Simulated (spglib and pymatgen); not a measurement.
Space group Fm-3m (No. 225); a = b = c = 4.818 Å, α = β = γ = 90.00°

| atom | site | symmetry | x | y | z |
|---|---|---|---|---|---|
| Zr | 4a | m-3m | 0.0000 | 0.0000 | 0.0000 |
| H | 8c | -43m | 0.2500 | 0.2500 | 0.2500 |

List the strongest reflections for Fe Kα radiation (λ = 1.93735 Å).

Simulated powder pattern, Fe Kα, λ = 1.93735 Å (kinematic, ideal powder, no thermal factors, no anomalous dispersion; the 30 strongest lines at most, above 1 %, up to 2θ = 90°):

```tsv
2θ (°)	I/Imax (%)	hkl
40.75	100	(111)
47.42	46	(200)
69.31	35	(220)
83.63	41	(311)
88.28	12	(222)
```

Structure: Materials Project mp-24155, relaxed with DFT. Worked out with spglib and pymatgen to 0.01 Å.
